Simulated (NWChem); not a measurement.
System: C3H6OSi; SMILES C1(=C)O[SiH2]C1

```xyz
11

C      0.1131     2.2005     0.0000
C      0.0005     0.8733     0.0000
C     -1.2282    -0.0289     0.0000
Si     0.0734    -1.3898     0.0000
O      1.0730     0.0006     0.0000
H     -0.7805     2.8252     0.0000
H      1.0968     2.6732     0.0000
H     -1.8583     0.0731     0.8958
H     -1.8583     0.0731    -0.8958
H      0.2378    -2.2309     1.2183
H      0.2378    -2.2309    -1.2183
```
Atoms are numbered in this order, from 1.

Program: NWChem. Pople sets run with spherical d functions. Medium grid unless said otherwise, to which SCAN and Minnesota functionals are sensitive. The geometry was optimised at PBE0/def2-SVP. Hybrids' shares of exact exchange are those that their runs print; pure functionals count as 0. The functionals differ in more than this share.

```
row               share of exact exchange  orbital gap (eV)
----------------  -----------------------  ----------------
PBE/6-31G*                           0.00              4.11
MN15-L/6-31G*                        0.00              4.83
B3LYP/6-31G*                         0.20              5.75
PBE0/6-31G*                          0.25              6.21
BHandHLYP/6-31G*                     0.50          withheld
```

Problem. Fit a straight line of the last column on the one before it, predict the withheld value, and compare with the run.

Solution. 
1. Means of the 4 shown rows: x = 0.113, y = 5.225. Slope Σ(x − x̄)(y − ȳ)/Σ(x − x̄)² = 0.3512/0.05188 = 6.771; intercept 4.463.
2. The shown rows scatter about the line by 0.258 (root mean square); the largest residual is +0.37, at MN15-L/6-31G*.
3. At x = 0.50 (BHandHLYP/6-31G*; beyond the shown range) the line gives 7.85.
4. The run gives 8.17, +0.32 from the line, 1.2 times the scatter.
